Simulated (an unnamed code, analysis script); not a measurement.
# Two sublattices in a transverse field: NiO

How strongly are the opposed sublattices of NiO coupled? Work it out from the canting at one field.

Main program and level: unnamed code; PBEsol with U = 6 eV on Ni d (ortho-atomic projectors), PAW set soft_1 (files made for PBE).

## (1) Starting point

Symmetry: Fm-3m, No. 225, cubic system. Conventional cell: a = 4.172 Å, b = 4.172 Å, c = 4.172 Å, α = 90.00°, β = 90.00°, γ = 90.00°. Nearest to Ni lie 6 O at 2.09 Å. Nearest to O lie 6 Ni at 2.09 Å. Farther neighbours and most contacts between anions are not listed.

The cell of this run holds 4 atoms, 2 of them with a starting moment; values «a cell» refer to the cell of the run in question.

## (2) One of the runs

The input, input.yaml:

```yaml
crystal:
  lattice:
    - [0.0, 2.0859016414, 2.0859016414]
    - [2.0859016414, 0.0, 2.0859016414]
    - [4.1718032828, 4.1718032828, 0.0]
  atoms:
    - { symbol: Ni, position: [0.0, 0.0, 0.0], spin: 1.64, spin_axis: [0.039968, 0.0, 0.999201] }
    - { symbol: Ni, position: [0.0, 0.0, 0.5], spin: 1.64, spin_axis: [0.039968, 0.0, -0.999201] }
    - { symbol: O, position: [0.5, 0.5, 0.25] }
    - { symbol: O, position: [0.5, 0.5, 0.75] }
kpoints:
  mp_grid: { grid: [8, 8, 4] }
hamiltonian:
  xc: pbesol
  hubbard:
    projectors: ortho-atomic
    sites: [{ species: Ni, l: d, u_eff: 6.0 }]
  pseudopotentials: { kind: paw, paw: { folder: soft_1 }, xc_functional: pbe }
scf:
  occupations: { method: fermi_dirac, width: 0.05 }
  max_iter: 120
  convergence: { dr2_threshold: 1.0e-09 }
basis:
  ecutwfc: 420.0
magnetization:
  noncollinear: true
  magnetic_field: [200.0, 0.0, 0.0]
checkpoint:
  read: start
```

Command:

```sh
> dft run input.yaml --threads 1 --pin off --max-ram 2560MiB --backend cpu --events-out ev --progress --plain --runs-dir out
```

Numbers of over 12 decimals in the logs are rounded to 6 here.

Output:

```text
Warning: checkpoint.read: spin treatment differs: saved collinear, current noncollinear; the saved charge density seeds this run and the saved magnetisation is not carried: the magnetisation starts from this deck's starting moments; the saved density holds an absolute magnetisation of 3.5e0 μB; saved orbitals, DFT+U occupations, PAW projector densities and the kinetic-energy density are not carried
[...]
Σ components = -12726.526209   (vs F -12726.526209, Δ=0.00e0)
--- Hubbard shell moments (per corrected site; Tr N, ν in electrons; μ in μ_B) ---
  shell 0: Tr N=8.3433  μ_S=(+0.1704, -0.0000, +1.6165)  μ_L=(+0.0000, -0.0000, -0.0000)  μ=(+0.1704, -0.0000, +1.6165)  ν=0.0001 along (+0.105, -0.000, +0.994)
  shell 1: Tr N=8.3433  μ_S=(+0.1704, -0.0000, -1.6165)  μ_L=(-0.0000, -0.0000, -0.0000)  μ=(+0.1704, -0.0000, -1.6165)  ν=0.0001 along (+0.105, -0.000, -0.994)
Occupation matrices written to <dir>
[key lines of the parts left out:]
SCF converged after 30 iterations
Magnetization: |M| = 0.4035 μB,  M = (+0.4035, -0.0000, +0.0000) μB
Free energy (F): -12726.526209 eV
Fermi energy:    14.363454 eV
```

The job ended after 2.6 min (1 thread of Arm Neoverse V2, shared host; peak memory 0.66 GiB).

## (3) The results

The cell holds 2 magnetic atoms in two opposed sublattices. The runs differ in the field along x, and energies include the Zeeman term.

| B (T) | canting φ (°) | M_x (μB a cell) | E − E(200 T) (meV a cell) |
| --- | --- | --- | --- |
| 200 | 6.04 | 0.404 | 0.00 |
| 500 | ? | ? | ? |
| 1200 | 37.62 | 2.374 | -80.94 |

Wanted: canting and energy at 500 T.

## (4) The model

Let both sublattices cant by φ towards the field, so e_A·e_B = −cos 2φ. With E = −Σ J e·e over ordered pairs and J_AB < 0 the sum of one atom's couplings to the other sublattice, the energy an atom is −|J_AB| cos 2φ − μ B sin φ, up to a constant. Setting its slope to zero gives sin φ = μB/(4|J_AB|). The moment that turns with an atom is μ = M_x/(n sin φ) = 0.404/(2 × 0.1053) = 1.92 μB, and one μB·T is 0.05788 meV. So |J_AB| = 1.92 × 200 × 0.05788/(4 × 0.1053) = 52.7 meV.

Since sin φ is proportional to B, at 500 T sin φ = 0.1053 × 500/200 = 0.2632, or φ = 15.3°. Saturation comes at B = 200/0.1053 = 1900 T.

Below saturation M_x = χB with χ = 0.404/200 μB/T, and dE/dB = −M_x gives E = −½χB². Between the two fields that is −½ × 0.404/200 × (500² − 200²) × 0.05788 = -12.3 meV.

## (5) What came out

```
|J_AB|                        : 52.7 meV
saturation field of the model : 1900 T
predicted at 500 T            : 15.3°, -12.3 meV
computed at 500 T             : 15.2°, -12.2 meV
```

The model predicts 15.3° and -12.3 meV, and the run gave 15.2° and -12.2 meV. At 1200 T, under the model's saturation field, the run gave 37.6°. The site moment inside the sphere is 1.64 μB, against μ = 1.92 μB for all that turns with the atom. In this model the parallel state lies 2|J_AB| = 105 meV an atom above the opposed one. Spin–orbit coupling is switched off, so there is no anisotropy, and the real order can need a larger cell.

[Logs and program files are shortened in this print: banners, set-up blocks, solver, clock and traceback lines can be left out without a mark of their own.]

[Logs are printed without paths, hosts, clocks, repeated set-up lines and the standing remarks that a program may print on its own settings, such as how far it seeks lower states.]

[Hosts, paths, dates, database ids (printed as entryN), source tags and the programs' standing remarks are cut or masked in the printed files.]
